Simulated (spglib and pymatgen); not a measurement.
Total pair distribution g(r) of the ideal crystal, all pairs weighted alike, broadened by a Gaussian of σ = 0.08 Å:

```
r (Å) | g(r)
      2.2 |  0.00
      2.3 |  0.09
      2.4 | ##### 1.05
      2.5 | ############ 2.52
      2.6 | ###### 1.28
      2.7 | # 0.14
      2.8 |  0.01
      2.9 | # 0.23
      3.0 | ############ 2.66
      3.1 | ############################## 6.56
      3.2 | ################ 3.39
      3.3 | ## 0.37
      3.4 |  0.01
      3.5 | # 0.12
      3.6 | #### 0.79
      3.7 | ##### 1.11
      3.8 | # 0.33
      3.9 |  0.02
      4.0 |  0.00
      4.1 |  0.02
      4.2 | ## 0.48
      4.3 | ########### 2.42
      4.4 | ############### 3.37
      4.5 | ######## 1.71
      4.6 | # 0.28
      4.7 |  0.01
      4.8 |  0.01
      4.9 | # 0.20
      5.0 | ### 0.61
      5.1 | ## 0.41
      5.2 | ## 0.47
      5.3 | ######### 1.89
      5.4 | ######## 1.78
      5.5 | ## 0.51
      5.6 | ####### 1.53
      5.7 | ############# 2.94
      5.8 | ###### 1.20
      5.9 | ## 0.36
      6.0 | ###### 1.38
```

Q: Which structure gives this pair distribution?
A. YZnGa, P6₃/mmc (No. 194), a = b = 4.3500 Å, c = 7.3501 Å, α = β = 90.00°, γ = 120.00°
B. YZnPd, P-62m (No. 189), a = b = 7.2446 Å, c = 3.8719 Å, α = β = 90.00°, γ = 120.00°
C. YZnSi, P-6m2 (No. 187), a = b = 4.0818 Å, c = 4.0715 Å, α = β = 90.00°, γ = 120.00°
D. Y2ZnS4, Fd-3m, origin choice 1 (No. 227), a = b = c = 11.0323 Å, α = β = γ = 90.00°

A: A, YZnGa, P6₃/mmc (No. 194), a = b = 4.3500 Å, c = 7.3501 Å, α = β = 90.00°, γ = 120.00°

Other candidates: YZnSi, DFT-relaxed, Materials Project mp-1215676; Y2ZnS4, DFT-relaxed, Materials Project mp-1001015; YZnPd, DFT-relaxed, Materials Project mp-1078813.

Structure: Materials Project mp-1071737, relaxed with DFT. Analysis: spglib and pymatgen, 0.01 Å.
